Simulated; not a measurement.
Breaking a bond: CH (cation, charge +1), singlet.

Methods: CASSCF(4,5)/aug-cc-pVTZ; RCCSD = unnamed code with CCSD on RHF/aug-cc-pVTZ, frozen core.

The active space was taken from AVAS on the full valence shells. The lowest solution found at each distance is kept, so the active orbitals can change their character along the curve. Natural occupation numbers of the active orbitals and the T1 diagnostic of RCCSD:

```
R / Å               occupations     T1
-----  ------------------------  -----
0.85   1.99 1.86 0.07 0.07 0.01  0.009
0.92   1.99 1.86 0.07 0.07 0.01  0.009
0.98   1.99 1.86 0.07 0.07 0.01  0.010
1.02   1.99 1.86 0.07 0.07 0.01  0.010
1.08   1.98 1.86 0.07 0.07 0.02  0.010
1.10   1.98 1.86 0.07 0.07 0.02  0.010
1.14   1.98 1.87 0.07 0.07 0.02  0.011
1.17   1.98 1.87 0.07 0.07 0.02  0.011
1.20   1.98 1.87 0.07 0.07 0.03  0.011
1.27   1.97 1.87 0.07 0.07 0.03  0.012
1.33   1.96 1.87 0.06 0.06 0.04  0.013
1.43   1.95 1.87 0.06 0.06 0.05  0.014
1.53   1.94 1.86 0.07 0.06 0.06  0.016
1.71   1.92 1.85 0.11 0.06 0.06  0.022
1.88   1.91 1.81 0.17 0.06 0.06  0.030
2.04   1.91 1.75 0.23 0.05 0.05  0.041
2.27   1.91 1.64 0.35 0.05 0.05      —
2.50   1.90 1.52 0.47 0.05 0.05      —
2.80   1.90 1.37 0.63 0.05 0.05      —
```

A dash means that the run gave no value there, or that the column was ended at a point which the program doubted or which failed a test of continuity chosen for this set; such a test can also cut sound points.

The scan ran from 0.85 to 4.54 Å; beyond the distances shown full CI changes its symmetry label. The T1 diagnostic of CCSD on the restricted reference of RCCSD exceeds 0.045 at 2.27 to 3.93 Å.
